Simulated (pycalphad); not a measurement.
**Effect of Ti content in Nb-Ti**

All values are pycalphad results on the COST 507 light-alloy database (1999) (1 atm), not direct measurements. The data set is of 1999 and partly superseded. Phase fractions are per mole of atoms. Kinetics are ignored, which matters at the lower temperatures.

```json
[
 {"alloy": "Nb-3.293Ti (wt.%)", "liquidus (°C)": "(withheld)", "first solid": "BCC_A2", "solidus (°C)": "(withheld)", "phases at 927 °C": "BCC_A2 1.00"},
 {"alloy": "Nb-5.018Ti (wt.%)", "liquidus (°C)": "2388", "first solid": "BCC_A2", "solidus (°C)": "2328", "phases at 927 °C": "BCC_A2 1.00"},
 {"alloy": "Nb-6.797Ti (wt.%)", "liquidus (°C)": "2359", "first solid": "BCC_A2", "solidus (°C)": "2287", "phases at 927 °C": "BCC_A2 1.00"},
 {"alloy": "Nb-10.53Ti (wt.%)", "liquidus (°C)": "2304", "first solid": "BCC_A2", "solidus (°C)": "2215", "phases at 927 °C": "BCC_A2 1.00"},
 {"alloy": "Nb-14.52Ti (wt.%)", "liquidus (°C)": "2251", "first solid": "BCC_A2", "solidus (°C)": "2151", "phases at 927 °C": "BCC_A2 1.00"},
 {"alloy": "Nb-33.64Ti (wt.%)", "liquidus (°C)": "2050", "first solid": "BCC_A2", "solidus (°C)": "1936", "phases at 927 °C": "BCC_A2 1.00"}
]
```

Question: Some entries are withheld; supply them.

Answer: 
- Nb-3.293Ti (wt.%), liquidus (°C): 2417
- Nb-3.293Ti (wt.%), solidus (°C): 2372

BCC_A2 is bcc.
